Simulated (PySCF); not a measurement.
Gas-phase reaction: AlCH3 + Al(CH3)2NH2 + 2 C2H4 ⇌ 2 Al(CH3)3 + HCN

Method: PySCF energies plus ideal-gas RRHO corrections (1 bar). † marks an energy on the PBE0/def2-TZVP geometry and frequencies; other levels use their own. MP2 freezes the core. 6-31G* has spherical d functions here. All species are closed-shell singlets. B3LYP is the form with VWN-RPA correlation. Methyl groups turn as free rotors in Al(CH3)2NH2, Al(CH3)3. AlCH3, Al(CH3)2NH2: computed as isolated molecules; such fragments, hydroxides, amides, oligomers or adducts are transient or little studied in the gas. MP2 isn't extrapolated to the basis-set limit; its ΔH°(298 K) is -175.2 kJ in def2-SVP and -171.1 kJ in def2-TZVPP. The harmonic model lacks anharmonicity and excited electronic states, which grow with temperature; levels with a mode under 35 cm⁻¹ are left out.

```tsv
level	ΔE electronic, kJ	ΔH°(298 K), kJ	ΔS°(298 K), J/K	ΔG°(1400 K), kJ
B3LYP/6-31G*	-125	-136	-126	32
M06-2X/def2-TZVP†	-130	-143	-125	21
MP2/def2-SVP†	-162	-175	-125	-11
PBE/def2-SVP	-130	-142	-125	23
PBE/def2-TZVP†	-124	-137	-125	27
PBE0/def2-SVP†	-134	-147	-125	17
LDA/def2-TZVP†	-131	-144	-125	20
```
ΔH° is lowest at MP2/def2-SVP† and highest at B3LYP/6-31G*. No reference value is set beside these.
